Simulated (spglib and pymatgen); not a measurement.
Space group P4₂/mnm (No. 136); a = b = 8.412 Å, c = 10.958 Å, α = β = γ = 90.00°

```csv
atom,site,symmetry,x,y,z
K,4d,-4..,0.0000,0.5000,0.2500
Ni,2a,m.mm,0.0000,0.0000,0.0000
Ni,2b,m.mm,0.0000,0.0000,0.5000
P,4f,m.2m,0.2506,0.2506,0.0000
S,8i,m..,0.0062,0.2623,0.0000
S,8j,..m,0.3654,0.3654,0.1400
```

Primitive lattice vectors (Å):
```
 8.4116   0.0000   0.0000
 0.0000   8.4116   0.0000
 0.0000   0.0000  10.9581
```

Give the reciprocal lattice vectors (with 2π) and the volume of the Brillouin zone.

rows in 1/Å:
```
0.7470  0.0000  0.0000
0.0000  0.7470  0.0000
0.0000  0.0000  0.5734
```

Zone volume 0.3199 Å⁻³.

How many irreducible k-points remain of a Γ-centred 3×3×2 mesh, with time reversal?

6 of 18.

Structure: Materials Project mp-662530, relaxed with DFT. Analysis: spglib and pymatgen, 0.01 Å.
